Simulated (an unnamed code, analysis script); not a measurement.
**AlFe: energy and field at fixed moment, checked by hand**

Runs at fixed total moment give both an energy and the field that holds the moment. Check by hand that one is the integral of the other for AlFe, and predict a withheld energy.

Calculated with the unnamed code; PBE, PAW set soft_1.

## 1. The starting structure

It takes space group Pm-3m (No. 221, cubic). Conventional cell: a = 2.910 Å, b = 2.910 Å, c = 2.910 Å, α = 90.00°, β = 90.00°, γ = 90.00°. Nearest to Al lie 8 Fe at 2.52 Å. Nearest to Fe lie 8 Al at 2.52 Å. Farther neighbours are not listed.

## 2. One of the runs

File input.yaml:

```yaml
crystal:
  lattice:
    - [2.91, 0.0, 0.0]
    - [0.0, 2.91, 0.0]
    - [0.0, 0.0, 2.91]
  atoms:
    - { symbol: Al, position: [0.0, 0.0, 0.0] }
    - { symbol: Fe, position: [0.5, 0.5, 0.5], spin: 0.136 }
magnetization:
  spin_polarized: true
  initial_magnetization: 0.136
  spin_locking: { lock_magnetization: hard }
kpoints:
  mp_grid: { grid: [13, 13, 13] }
hamiltonian:
  xc: pbe
  pseudopotentials: { kind: paw, paw: { folder: soft_1 } }
scf:
  occupations: { method: fermi_dirac, width: 0.1 }
  max_iter: 120
  convergence: { dr2_threshold: 1.0e-08 }
  lower_state_search: "off"
basis:
  ecutwfc: 420.0
```

Command:

```console
$ dft run input.yaml --threads 1 --pin off --max-ram 2560MiB --backend cpu --events-out ev --progress --plain --runs-dir out
```

Numbers of over 12 decimals in the logs are rounded to 6 here.

Log:

```text
Engine: dft, aarch64-unknown-linux-gnu
Pseudopotentials: kind: paw
Pseudopotential: Al, paw, valence charge 3, recommended cutoff 420 eV (normal), soft_1/Al.paw
Pseudopotential: Fe, paw, valence charge 16, recommended cutoff 420 eV (normal), soft_1/Fe.paw
Functional definition: PBE
  parameter kappa = 0.804
  parameter beta = 0.066725
  exchange = pbe_x(kappa = kappa, mu = beta*pi^2/3)
[...]
E_nonlocal   = 299.402899
  E_hartree    = 1210.752578
  E_xc         = -149.833545
  E_vxc        = -173.296338  (∫ρ·V_xc dr)
  E_paw        = -1852.012994  (= ΣΔE_a)
  E_vpaw       = -330.433481  (= ΣTr[D̂ρ^β])
  E_aug_tail   = -0.001037  (compensation charges beyond the density's cutoff)
  E_ewald      = -2050.761102
  E_smearing   = -0.096502  (= −TS)
  E_closure    = -0.000000  (closes the sum)
  Σ components = -5018.616830   (vs F -5018.616830, Δ=0.00e0)
[key lines of the parts left out:]
SCF converged after 9 iterations
Magnetization: 0.1360 μB (9.5680 up, 9.4320 down)
Free energy (F): -5018.616830 eV
Fermi energy:    13.321145 (↑ 13.295542, ↓ 13.346749) eV
```

Elapsed: 3.2 s, on 1 thread of Arm Neoverse V1, shared host; peak memory 0.27 GiB.

## 3. The table

The runs differ in the fixed total moment M alone. Energies count from a run without spin. The field is B = (E_F↑ − E_F↓)/2μB.

| M (μB a cell) | E (meV a cell) | B (T) |
| --- | --- | --- |
| 0.136 | -1.76 | -442 |
| 0.273 | -6.89 | -841 |
| 0.409 | -14.72 | -1120 |
| 0.545 | -23.85 | -1133 |
| 0.682 | -30.92 | -476 |
| 0.818 | -28.42 | 1171 |
| 0.955 | -13.41 | 2494 |
| 1.091 | ? | 3042 |
| 1.227 | 33.37 | 3160 |
| 1.364 | 58.45 | 3162 |
| 1.5 | 83.48 | 3214 |

Wanted: E at M = 1.091 μB.

## 4. The relation

Moving δN electrons from the down to the up channel costs (E_F↑ − E_F↓) δN and raises M by 2 μB δN, so dE/dM = (E_F↑ − E_F↓)/2μB = B, and one tesla is 0.05788 meV per μB. Between neighbours the trapezoid rule gives ΔE ≈ ½ (B₁ + B₂) ΔM × 0.05788:

| from M | to M | ΔE by the rule (meV) | ΔE of the runs (meV) |
| --- | --- | --- | --- |
| 0.136 | 0.273 | -5.09 | -5.14 |
| 0.273 | 0.409 | -7.72 | -7.83 |
| 0.409 | 0.545 | -8.87 | -9.12 |
| 0.545 | 0.682 | -6.38 | -7.07 |
| 0.682 | 0.818 | 2.73 | 2.49 |
| 0.818 | 0.955 | 14.53 | 15.02 |
| 0.955 | 1.091 | 21.79 | ? |
| 1.091 | 1.227 | 24.41 | ? |
| 1.227 | 1.364 | 25.07 | 25.08 |
| 1.364 | 1.5 | 25.10 | 25.03 |

So E(1.091) ≈ -13.41 + ½ × (2494 + 3042) × 0.136 × 0.05788 = 8.381 meV.

## 5. Where the field vanishes

B changes sign from negative to positive between 0.682 and 0.818 μB, a minimum of E. Linear interpolation puts B = 0 at M = 0.682 + 476 × 0.136 / 1647 = 0.721 μB.

## 6. Outcome

- predicted energy: 8.38 meV
- computed energy: 8.80 meV
- moment at B = 0, by hand and by a free run: 0.721 and 0.726 μB

**Reading.** The rule predicts 8.381 meV, and the run gave 8.803 meV; the trapezoid rule takes B as linear between the points. A free run settled at 0.726 μB, against 0.721 μB by hand. Only parallel starts were used; spin–orbit coupling and spin fluctuations are left out. Energies are free energies at a smearing of 0.1 eV, and with partly filled levels differences shift, at times strongly, as the smearing goes to zero. In doubt: the program's search for lower states was switched off, so a lower magnetic state than those reached may exist.

[Logs and program files are shortened in this print: banners, set-up blocks, solver, clock and traceback lines can be left out without a mark of their own.]

[Logs are printed without paths, hosts, clocks, repeated set-up lines and the standing remarks that a program may print on its own settings, such as how far it seeks lower states.]

[Hosts, paths, dates, database ids (printed as entryN), source tags and the programs' standing remarks are cut or masked in the printed files.]
